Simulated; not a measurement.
Input (RI-MP2/aug-cc-pVTZ):
A basis named .json is the Basis Set Exchange file of that set.

Input for the program:
```yaml
crystal:
  periodic: [false, false, false]
  atoms:
    - {symbol: N, position_ang: [-0.00000000, -0.00000000, -1.84027993]}
    - {symbol: C, position_ang: [-0.00000000, -0.00000000, -0.68801003]}
    - {symbol: C, position_ang: [0.00000000, 0.00000000, 0.68801003]}
    - {symbol: N, position_ang: [0.00000000, 0.00000000, 1.84027993]}
basis:
  gaussian:
    orbitals: aug-cc-pVTZ
    fitting: {mean_field: def2-universal-jkfit, correlation: aug-cc-pVTZ-RIFIT.json}
magnetization: {spin_polarized: false}
correlation: {method: mp2, electrons: outside_noble_gas}
```

End of the output:

```
integrals: 0.11 GiB planned
304 factors; integrals over basis functions are off by at most 4.3e-1 eV
424 factors; integrals over basis functions are off by at most 3.9e-1 eV
mean field: 0.35 GiB planned
mean field evaluation 1: about -5021.7172 eV, gradient 3.5e1 eV
mean field evaluation 2: about -5022.6001 eV, gradient 3.3e1 eV
mean field evaluation 4: about -5024.6142 eV, gradient 1.0e0 eV
mean field evaluation 8: about -5024.6182 eV, gradient 1.9e-6 eV
mean field -5024.61819441 eV, -184.6513128359 hartree, gradient 1.9e-6 eV, S^2 0.000000; 0 other end points of the search recorded, 0 dependent functions left out; unrestricted orbitals would lower it
4 core orbitals not correlated
reference -5024.61819441 eV, -184.6513128359 hartree; 9, 9 occupied and 171, 171 virtual orbitals, 424 factors
second order -18.53088040 eV of doubles, -0.00000000 eV of singles
Total energy: -5043.14907481 eV, -185.3323101300 hartree
```
